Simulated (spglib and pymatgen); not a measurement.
Data:

```
CELL_PARAMETERS angstrom
      5.06550     0.00000     0.00000
      2.42080     4.94593     0.00000
      0.32613     2.19443     8.65075
ATOMIC_POSITIONS crystal
  Ta 0.22816 0.51809 0.72167
  Ta 0.77184 0.48191 0.27833
  Ag 0.00000 0.00000 0.00000
  F  0.17597 0.25819 0.27507
  F  0.82403 0.74181 0.72493
  F  0.80333 0.73038 0.07831
  F  0.19667 0.26962 0.92169
  F  0.28765 0.74345 0.54754
  F  0.71235 0.25655 0.45246
  F  0.18637 0.27422 0.62276
  F  0.81363 0.72578 0.37724
  F  0.64220 0.29747 0.77709
  F  0.35780 0.70253 0.22291
  F  0.27097 0.73432 0.86365
  F  0.72903 0.26568 0.13635
```

Determine the space group and list the independent atoms.

Triclinic, point group -1, Pearson symbol aP15; the primitive cell holds 15 atoms. Sites, in one of the equivalent choices of origin:

Space group P-1 (No. 2); a = 5.0655 Å, b = 5.5066 Å, c = 8.9307 Å, α = 76.31°, β = 87.91°, γ = 63.92°

```tsv
atom	site	symmetry	x	y	z
Ta	2i	1	0.2282	0.5181	0.7217
Ag	1a	-1	0.0000	0.0000	0.0000
F	2i	1	0.1760	0.2582	0.2751
F	2i	1	0.1967	0.2696	0.9217
F	2i	1	0.7123	0.2565	0.4525
F	2i	1	0.1864	0.2742	0.6228
F	2i	1	0.3578	0.7025	0.2229
F	2i	1	0.7290	0.2657	0.1364
```

Coordinates from mp-28375 of the Materials Project (computed, not measured). Worked out with spglib and pymatgen to 0.01 Å.
